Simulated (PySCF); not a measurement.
Gas-phase reaction: 3 GeH4 + 3 C4H8 (trans-2-butene) ⇌ Ge3H8 + 4 C3H7 (n-propyl)

Energies from PySCF, thermal terms from the rigid-rotor harmonic-oscillator model, ideal gas at 1 bar. † marks an energy on the PBE0/def2-TZVP geometry and frequencies; other levels use their own. MP2 freezes the core. 6-31G* has spherical d functions here. Open shells (unrestricted): C3H7 (n-propyl) (multiplicity 2); the rest are closed-shell singlets. Ge: all electrons, no relativistic terms. No R ln 2 is added for the mirror-image form of C3H7 (n-propyl). MP2 isn't extrapolated to the basis-set limit; its ΔH°(298 K) is 413.1 kJ in def2-SVP and 406.6 kJ in def2-TZVPP. The harmonic model lacks anharmonicity and excited electronic states, which grow with temperature; levels with a mode under 35 cm⁻¹ are left out. Internal rotation in C4H8 (trans-2-butene), Ge3H8, C3H7 (n-propyl) is treated as a harmonic vibration of one conformer, which makes the entropy rough.

ΔH° and ΔS° at 298 K: HF/6-31G* 185 kJ, -4 J/K; MP2/def2-SVP† 413 kJ, 12 J/K; PBE0/def2-SVP† 343 kJ, 12 J/K; r2SCAN/def2-TZVP† 310 kJ, 12 J/K; LDA/def2-TZVP† 426 kJ, 12 J/K.

Q: With the heat capacities included, give log10 K (1 bar) at 500, 800, 1000, 1200, 1400 K from HF/6-31G*, MP2/def2-SVP†, PBE0/def2-SVP†, r2SCAN/def2-TZVP†, LDA/def2-TZVP†.

A: 
| T (K) | HF/6-31G* | MP2/def2-SVP† | PBE0/def2-SVP† | r2SCAN/def2-TZVP† | LDA/def2-TZVP† |
|---|---|---|---|---|---|
| 500 | -19.3 | -42.3 | -35.1 | -31.6 | -43.7 |
| 800 | -11.7 | -25.8 | -21.2 | -19.1 | -26.6 |
| 1000 | -9.0 | -20.2 | -16.5 | -14.8 | -20.9 |
| 1200 | -7.3 | -16.4 | -13.4 | -12.0 | -17.0 |
| 1400 | -6.0 | -13.7 | -11.1 | -9.9 | -14.2 |
